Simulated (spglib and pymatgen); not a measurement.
## ErFe₄(CuO₄)₃: a form to analyse

Space group Im-3 (No. 204); a = 7.4559 Å, b = 7.4559 Å, c = 7.4559 Å, α = 90.00°, β = 90.00°, γ = 90.00°

| atom | site | symmetry | x | y | z |
|---|---|---|---|---|---|
| Er | 2a | m-3. | 0.0000 | 0.0000 | 0.0000 |
| Fe | 8c | .-3. | 0.2500 | 0.2500 | 0.2500 |
| Cu | 6b | mmm.. | 0.0000 | 0.0000 | 0.5000 |
| O | 24g | m.. | 0.0000 | 0.1644 | 0.3066 |

Question: Which lines does a powder of this crystal give with Ag Kα radiation (λ = 0.560885 Å)?

Answer: Simulated powder pattern, Ag Kα, λ = 0.560885 Å (kinematic, ideal powder, no thermal factors, no anomalous dispersion; the 30 strongest lines at most, above 1 %, up to 2θ = 30°):

```
2θ (°)  d (Å)  I/Imax (%)          hkl
------  -----  ----------  -----------
6.10    5.272          15        (110)
8.63    3.728         5.2        (200)
10.57   3.044         4.5        (211)
12.21   2.636         100        (220)
13.66   2.358          11  (310)+(301)
14.97   2.152         5.6        (222)
16.18   1.993          12  (321)+(312)
17.31   1.864          26        (400)
18.37   1.757         2.7  (411)+(330)
19.37   1.667         2.6  (420)+(402)
21.24   1.522          57        (422)
22.11   1.462         4.2  (413)+(431)
23.78   1.361         1.6  (512)+(521)
24.57   1.318          14        (440)
25.34   1.279         2.1  (503)+(433)
26.09   1.243         3.3  (442)+(600)
26.81   1.210         3.9  (532)+(523)
27.52   1.179          20  (602)+(620)
28.22   1.150         1.5  (514)+(541)
29.56   1.099         1.9  (631)+(613)
```

Structure: Materials Project mp-1188611, relaxed with DFT. By spglib and pymatgen, symprec 0.01 Å.
